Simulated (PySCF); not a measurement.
Gas-phase reaction: Si(OH)4 → Si + 4 OH

Method: PySCF energies (xtb for GFN2) plus ideal-gas RRHO corrections (1 bar). † marks an energy on the PBE0/def2-TZVP geometry and frequencies; other levels use their own. MP2 and CCSD(T) freeze the core. 6-31G* has spherical d functions here. Open shells (unrestricted): Si (multiplicity 3), OH (multiplicity 2); the rest are closed-shell singlets. GFN2 has no spin-polarisation term. Spin-orbit splitting is ignored; it lowers the true energy and changes the entropy of Si, OH. B3LYP is the form with VWN-RPA correlation. MP2 isn't extrapolated to the basis-set limit. CCSD(T) isn't extrapolated to the basis-set limit.

```csv
level,"ΔH°(298 K), kJ"
B3LYP/6-31G*,[?]
B3LYP/def2-TZVP†,1853
CCSD(T)/def2-TZVPP†,1886
GFN2-xTB,2427
HF/def2-TZVP†,1427
MP2/def2-SVP†,1879
PBE/def2-TZVP†,[?]
PBE0/def2-QZVP†,[?]
PBE0/def2-SVP†,1843
PBE0/def2-TZVP,[?]
LDA/def2-TZVP†,2243
```

### Question
Complete the blanks.

### Answer

- B3LYP/6-31G*, ΔH°(298 K), kJ: 1805
- PBE/def2-TZVP†, ΔH°(298 K), kJ: 1910
- PBE0/def2-QZVP†, ΔH°(298 K), kJ: 1880
- PBE0/def2-TZVP, ΔH°(298 K), kJ: 1878
